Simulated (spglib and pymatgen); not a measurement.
ZnCu2: trigonal, a = 2.5838 Å, b = 2.5838 Å, c = 6.2934 Å, α = 90.00°, β = 90.00°, γ = 120.00°.

Give the spacings of the planes (-2 2 3) and (-2 3 -1) and the angle between them.

d(-2 2 3) = 0.987 Å, d(-2 3 -1) = 0.838 Å, angle between normals 40.2°; both lie in the zone [-11 -8 -2].

Compute d for (-1 1 2) and (-1 2 0) and their interplanar angle.

d(-1 1 2) = 1.824 Å, d(-1 2 0) = 1.292 Å, angle between normals 45.1°; both lie in the zone [-4 -2 -1].

Give the spacings of the planes (-1 2 2) and (3 3 -2) and the angle between them.

d(-1 2 2) = 1.195 Å, d(3 3 -2) = 0.427 Å, angle between normals 66.0°; both lie in the zone [-10 4 -9].

Coordinates from mp-1215401 of the Materials Project (computed, not measured). (spglib and pymatgen; tolerance 0.01 Å.)
